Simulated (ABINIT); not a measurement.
ABINIT 10.0.3, DFT, PBE, plane waves, JTH v2.0 PBE PAW: SnI2 (from the phase in space group 136, mp-978846) (Sn2I4), 6 atoms. Basis and mesh were picked for this test and aren't claimed converged.

| Property | Value |
|---|---|
| cell | 7.58, 7.58, 4.62 Å; 90, 90, 90° |
| task | scf |
| ecut | 15 Ha |
| pawecutdg | 30 Ha |
| nband | 32 |
| k mesh (ngkpt) | 2×2×4 |
| shiftk | 0×0×0 |
| nstep | 100 |
| tolvrs | 1e-09 |
| occopt | 7 |
| tsmear | 0.002 Ha |
| prtwf | 0 |
| prtden | 0 |
| paral_kgb | 1 |
| ranks over k-points and spins (np_spkpt) | 2 |
| ranks over bands (npband) | 1 |
| ranks over FFT planes (npfft) | 1 |
| bands a rank in one block (bandpp) | 32 |
| wfoptalg | 114 |
| nline | 4 (default) |
| kptopt | 1 (default) |
| k-points after symmetry | 9 |
| bands | 32 |
| symmetry operations | 16 |

Settings of this run: diemac = 12, diemix = 0.2, npulayit = 7, dielng = 1.07748, iscf = 17, iprcel = 0; 2 ranks.

| iteration | deltaE (Ha) | residm | nres2 |
|---|---|---|---|
| 1 | -1.862E+02 | 7.794E-04 | 9.914E-01 |
| 2 | 5.979E-03 | 2.961E-06 | 6.292E-01 |
| 3 | 9.013E-03 | 3.934E-06 | 6.185E-02 |
| 4 | 3.141E-05 | 2.395E-05 | 7.558E-03 |
| 5 | 4.492E-05 | 5.469E-06 | 1.583E-03 |
| 6 | -5.784E-05 | 1.011E-05 | 4.986E-04 |
| 7 | -1.425E-05 | 4.741E-06 | 1.943E-04 |
| 8 | -1.466E-05 | 7.069E-06 | 8.353E-05 |
| 9 | -7.926E-06 | 2.143E-06 | 3.884E-05 |
| 10 | -4.539E-06 | 1.084E-05 | 2.316E-05 |
| 11 | -2.627E-06 | 1.136E-05 | 1.496E-05 |
| 12 | -1.669E-06 | 2.686E-05 | 9.699E-06 |
| 13 | -1.153E-06 | 5.703E-05 | 5.952E-06 |
| 14 | -6.851E-07 | 3.160E-05 | 3.808E-06 |
| 15 | -4.392E-07 | 1.737E-05 | 2.438E-06 |
| 16 | -2.813E-07 | 1.658E-05 | 1.561E-06 |
| 17 | -1.802E-07 | 1.715E-05 | 9.983E-07 |
| 18 | -1.156E-07 | 7.918E-06 | 6.392E-07 |
| 19 | -7.454E-08 | 8.125E-06 | 4.084E-07 |
| 20 | -4.740E-08 | 8.721E-06 | 2.613E-07 |
| 21 | -3.018E-08 | 4.105E-06 | 1.673E-07 |
| 22 | -1.927E-08 | 3.521E-06 | 1.071E-07 |
| 23 | -1.238E-08 | 2.997E-06 | 6.859E-08 |
| 24 | -7.898E-09 | 2.379E-06 | 4.394E-08 |
| 25 | -5.073E-09 | 1.209E-06 | 2.817E-08 |
| 26 | -3.307E-09 | 7.244E-07 | 1.803E-08 |
| 27 | -2.097E-09 | 4.676E-07 | 1.156E-08 |
| 28 | -1.362E-09 | 2.245E-07 | 7.392E-09 |
| 29 | -8.683E-10 | 1.768E-07 | 4.737E-09 |
| 30 | -6.055E-10 | 7.057E-08 | 3.020E-09 |
| 31 | -3.574E-10 | 4.325E-08 | 1.935E-09 |
| 32 | -2.500E-10 | 4.679E-08 | 1.240E-09 |
| 33 | -1.550E-10 | 1.857E-08 | 7.944E-10 |

It converged after 33 SCF iterations.

Which change of one setting makes this cycle converge in far fewer steps?

One answer among several that fit: diemix = 0.7 (default) (10 SCF iterations) or diemix = 1 (10 SCF iterations), all else kept. The other changes of this size gave: diemix = 0.4 (15). The first change moves the result by: energy under 0.001 meV/atom, forces (largest component) under 0.001 meV/Å, pressure under 0.001 GPa. Counts are of single runs.
